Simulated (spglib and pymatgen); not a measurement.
Space group I4mm (No. 107); a = 4.148 Å, b = 4.148 Å, c = 10.598 Å, α = 90.00°, β = 90.00°, γ = 90.00°

```tsv
atom	site	symmetry	x	y	z
Gd	2a	4mm	0.0000	0.0000	0.0008
Al	2a	4mm	0.0000	0.0000	0.4081
Al	4b	2mm.	0.0000	0.5000	0.2490
Cu	2a	4mm	0.0000	0.0000	0.6292
```

Task: Describe the stacking of atomic layers parallel to (100) and the surface mesh of an ideal cut.

Result: Surface mesh 4.148 Å × 10.598 Å, angle 90.0°, area 43.95 Å². The stacking repeats (up to a lateral shift) every 2.074 Å. Layers (atoms within 0.1 Å grouped), per mesh:

| layer | height (Å) | atoms | gap to next (Å) |
|---|---|---|---|
| 1 | 0.00 | Al3 Cu Gd | 2.07 |

Coordinates from mp-1076933 of the Materials Project (computed, not measured). By spglib and pymatgen, symprec 0.01 Å.
